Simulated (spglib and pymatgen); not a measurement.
## K2Al2O3F2 in C2/m

```cif
data_Al8F8K8O12
_chemical_formula_sum 'K8 Al8 O12 F8'
_space_group_name_H-M_alt 'C2/m'
_space_group_IT_number 12
_space_group_name_Hall '-C 2y'
_cell_length_a 11.38695
_cell_length_b 8.28617
_cell_length_c 6.18684
_cell_angle_alpha 90.000
_cell_angle_beta 91.264
_cell_angle_gamma 90.000
loop_
_atom_site_label
_atom_site_type_symbol
_atom_site_symmetry_multiplicity
_atom_site_Wyckoff_symbol
_atom_site_fract_x
_atom_site_fract_y
_atom_site_fract_z
_atom_site_occupancy
K1 K 4 i 0.15824 0.00000 0.66982 1
K2 K 4 i 0.39844 0.00000 0.25586 1
Al1 Al 8 j 0.12526 0.20094 0.14479 1
O1 O 4 e 0.25000 0.25000 0.00000 1
O2 O 4 i 0.12210 0.00000 0.23317 1
O3 O 4 g 0.00000 0.26215 0.00000 1
F1 F 8 j 0.13141 0.31491 0.38598 1
```

Task: Decompose the zone-centre vibrations into irreducible representations and say which are IR or Raman active.

Result: Point group 2/m, 18 atoms in the primitive cell, 54 modes. Γ = 13Ag + 11Bg + 13Au + 17Bu. Acoustic: Au + 2Bu. IR active: 12Au + 15Bu. Raman active: 13Ag + 11Bg. Silent: none. (Labels as in phonopy's character tables, standard setting.)

Structure: Materials Project mp-974451, relaxed with DFT. (spglib and pymatgen; tolerance 0.01 Å.)
